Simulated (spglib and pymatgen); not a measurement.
Ba3Au2: a form to analyse

A powder of Ba3Au2 is trigonal.

Simulated powder pattern, Fe Kα, λ = 1.93735 Å (kinematic, ideal powder, no thermal factors, no anomalous dispersion; the 18 strongest lines at most, above 1 %, up to 2θ = 90°):

| 2θ (°) | I/Imax (%) |
|---|---|
| 13.90 | 35 |
| 22.08 | 30 |
| 28.00 | 16 |
| 34.41 | 49 |
| 34.51 | 28 |
| 35.96 | 100 |
| 38.74 | 95 |
| 41.26 | 93 |
| 41.31 | 70 |
| 47.36 | 19 |
| 48.48 | 17 |
| 52.77 | 22 |
| 52.81 | 19 |
| 58.81 | 21 |
| 58.92 | 17 |
| 76.24 | 16 |
| 76.90 | 18 |
| 78.69 | 15 |

Question: Assign Miller indices and find the cell.

Answer: Centring R, a = 10.118 Å, b = 10.118 Å, c = 19.649 Å, α = 90.00°, β = 90.00°, γ = 120.00°. Lines: 13.90° (1 0 -1 1), 22.08° (1 1 -2 0), 28.00° (2 -1 -1 3)+(1 1 -2 3), 34.41° (0006), 34.51° (3 -1 -2 1)+(2 1 -3 1), 35.96° (3 -2 -1 2)+(1 2 -3 2), 38.74° (3 0 -3 0), 41.26° (2 -1 -1 6)+(1 1 -2 6), 41.31° (2 1 -3 4)+(3 -1 -2 4), 47.36° (1 3 -4 1)+(4 -3 -1 1), 48.48° (3 1 -4 2)+(4 -1 -3 2), 52.77° (3 0 -3 6)+(0 3 -3 6), 52.81° (1 3 -4 4)+(4 -3 -1 4), 58.81° (1 2 -3 8)+(3 -2 -1 8), 58.92° (5 -3 -2 2)+(2 3 -5 2), 76.24° (2 4 -6 4)+(6 -4 -2 4), 76.90° (2 -1 -1 12)+(1 1 -2 12), 78.69° (1 3 -4 10)+(4 -3 -1 10). The structure behind the pattern has space group R-3, hexagonal axes (No. 148); the lines alone need not fix it.

Coordinates from mp-1104164 of the Materials Project (computed, not measured). Analysis: spglib and pymatgen, 0.01 Å.
